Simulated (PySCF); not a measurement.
Gas-phase reaction: WO2(OH)2 + 2 F2 = WO2F2 + O2 + 2 HF

Method: PySCF energies (xtb for GFN2) plus ideal-gas RRHO corrections (1 bar). † marks an energy on the PBE0/def2-TZVP geometry and frequencies; other levels use their own. Open shells (unrestricted): O2 (multiplicity 3); the rest are closed-shell singlets. GFN2 has no spin-polarisation term. W: scalar-relativistic def2 core potential, no spin-orbit coupling. No R ln 2 is added for the mirror-image form of WO2(OH)2. WO2F2: computed as isolated molecules; such fragments, hydroxides, amides, oligomers or adducts are transient or little studied in the gas. The harmonic model lacks anharmonicity and excited electronic states, which grow with temperature; levels with a mode under 35 cm⁻¹ are left out. Warning, point group unlike the PBE0 one: WO2(OH)2, WO2F2 (GFN2-xTB).

ΔH° and ΔS° at 298 K: BLYP/def2-TZVP† -625 kJ, 132 J/K; GFN2-xTB -271 kJ, 129 J/K; PBE/def2-SVP -599 kJ, 126 J/K; PBE0/def2-QZVP† -667 kJ, 132 J/K; PBE0/def2-TZVP -654 kJ, 132 J/K.

Problem. With the heat capacities included, give log10 K (1 bar) at 800, 1000, 1200, 1400, 2500 K from BLYP/def2-TZVP†, GFN2-xTB, PBE/def2-SVP, PBE0/def2-QZVP†, PBE0/def2-TZVP.

Solution. 
```json
[
 {"T (K)": "800", "BLYP/def2-TZVP†": "47.6", "GFN2-xTB": "24.2", "PBE/def2-SVP": "45.6", "PBE0/def2-QZVP†": "50.4", "PBE0/def2-TZVP": "49.5"},
 {"T (K)": "1000", "BLYP/def2-TZVP†": "39.4", "GFN2-xTB": "20.6", "PBE/def2-SVP": "37.7", "PBE0/def2-QZVP†": "41.6", "PBE0/def2-TZVP": "40.9"},
 {"T (K)": "1200", "BLYP/def2-TZVP†": "33.9", "GFN2-xTB": "18.2", "PBE/def2-SVP": "32.5", "PBE0/def2-QZVP†": "35.8", "PBE0/def2-TZVP": "35.2"},
 {"T (K)": "1400", "BLYP/def2-TZVP†": "30.0", "GFN2-xTB": "16.4", "PBE/def2-SVP": "28.7", "PBE0/def2-QZVP†": "31.6", "PBE0/def2-TZVP": "31.1"},
 {"T (K)": "2500", "BLYP/def2-TZVP†": "19.5", "GFN2-xTB": "11.6", "PBE/def2-SVP": "18.6", "PBE0/def2-QZVP†": "20.3", "PBE0/def2-TZVP": "20.1"}
]
```
